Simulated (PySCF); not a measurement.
Gas-phase reaction: SiF2 + 4 SiCl3F ⇌ 3 SiCl2F2 + 2 SiCl3

Method: PySCF energies plus ideal-gas RRHO corrections (1 bar). † marks an energy on the PBE0/def2-TZVP geometry and frequencies; other levels use their own. Open shells (unrestricted): SiCl3 (multiplicity 2); the rest are closed-shell singlets. B3LYP is the form with VWN-RPA correlation.

PBE/def2-TZVP† gives ΔH°(298 K) = 139 kJ.

Task: What do B3LYP/def2-TZVP†, ωB97M-V/def2-TZVP†, PBE0/def2-TZVP give?

Result: B3LYP/def2-TZVP†: 146 kJ; ωB97M-V/def2-TZVP†: 192 kJ; PBE0/def2-TZVP: 136 kJ. For scale, ΔH°(298 K) is 139 kJ at this level, 192 kJ at ωB97M-V/def2-TZVP†, and runs from 81 to 192 kJ over the 20 levels computed.
